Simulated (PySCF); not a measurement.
Gas-phase reaction: Si2O(OH)6 + 3 C4H6 (butadiene) → 2 Si(CH3)4 + 3 CO2 + CO

Computed with PySCF (xtb for GFN2) and rigid-rotor harmonic-oscillator thermochemistry at 1 bar. † marks an energy on the PBE0/def2-TZVP geometry and frequencies; other levels use their own. MP2 and CCSD(T) freeze the core. All species are closed-shell singlets. Si2O(OH)6: computed as isolated molecules; such fragments, hydroxides, amides, oligomers or adducts are transient or little studied in the gas. MP2 isn't extrapolated to the basis-set limit. CCSD(T) isn't extrapolated to the basis-set limit.

CCSD(T)/def2-SVP† gives ΔH°(298 K) = 155 kJ.

Task: What do MP2/def2-TZVPP†, GFN2-xTB, MP2/def2-SVP† give?

Result: MP2/def2-TZVPP†: 346 kJ; GFN2-xTB: 589 kJ; MP2/def2-SVP†: 123 kJ. For scale, ΔH°(298 K) is 155 kJ at this level, 329 kJ at ωB97M-V/def2-TZVP†, and runs from 123 to 589 kJ over the 18 levels computed.
